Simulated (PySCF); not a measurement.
C2H2F2OSi (SMILES C#C[Si](O)(F)F), singlet, at a GFN2-xTB geometry. Base run: PySCF with PBE/6-31G.

Input for PySCF:
```python
from pyscf import gto, scf, dft, solvent

mol = gto.M(
    atom='''
C     2.55644572    0.32816884   -0.87272518
C     1.42749144    0.19738733   -0.48545102
Si   -0.29365630   -0.02320711    0.10216425
O    -0.88824992    1.40830750    0.50445502
F    -0.38864895   -1.04600884    1.32667417
F    -1.21779166   -0.74017287   -0.98710406
H     3.54501995    0.44650884   -1.21133866
H    -1.77348988    1.53422906    0.83832522
''',
    basis='6-31g',
    verbose=4,
)

mf = dft.RKS(mol)
mf.xc = 'pbe'
mf.kernel()
```

The base run was repeated with changes; each row names its change, and settings that it needs were set with it.

```tsv
change	ΔE vs base (kcal/mol)	dipole (D)	HOMO-LUMO gap (eV)
base	0.000	1.60	6.45
model = ddCOSMO; solvent = 2-propanol	-6.59	1.80	6.47
model = IEF-PCM; solvent = 2-propanol; vdw_scale = 1.1	(withheld)	(withheld)	6.47
model = IEF-PCM; solvent = 2-propanol; lebedev_order = 41	(withheld)	1.88	6.46
model = IEF-PCM; solvent = dimethylsulfoxide	-8.79	1.89	6.46
model = SS(V)PE; solvent = 2-propanol	-8.28	1.88	6.46
model = IEF-PCM; solvent = methanol	-8.66	1.89	6.46
model = IEF-PCM; solvent = 2-propanol; lebedev_order = 11	-7.99	1.88	6.45
model = IEF-PCM; solvent = 2-propanol; vdw_scale = 1.4	-4.91	1.82	6.45
model = IEF-PCM; solvent = 2-propanol; vdw_scale = 1.0	(withheld)	(withheld)	(withheld)
model = C-PCM; solvent = 2-propanol	-8.59	1.88	6.46
model = IEF-PCM; solvent = 2-propanol; r_probe = 0.5	-3.43	1.78	6.45
```

### Question
Complete the blanks.

### Answer

- model = IEF-PCM; solvent = 2-propanol; vdw_scale = 1.1, ΔE vs base (kcal/mol): -11.31
- model = IEF-PCM; solvent = 2-propanol; vdw_scale = 1.1, dipole (D): 1.91
- model = IEF-PCM; solvent = 2-propanol; lebedev_order = 41, ΔE vs base (kcal/mol): -8.40
- model = IEF-PCM; solvent = 2-propanol; vdw_scale = 1.0, ΔE vs base (kcal/mol): -15.76
- model = IEF-PCM; solvent = 2-propanol; vdw_scale = 1.0, dipole (D): 1.93
- model = IEF-PCM; solvent = 2-propanol; vdw_scale = 1.0, HOMO-LUMO gap (eV): 6.50

The base is the gas phase, so ΔE is the electrostatic part of solvation at a fixed geometry, without cavity and dispersion terms.
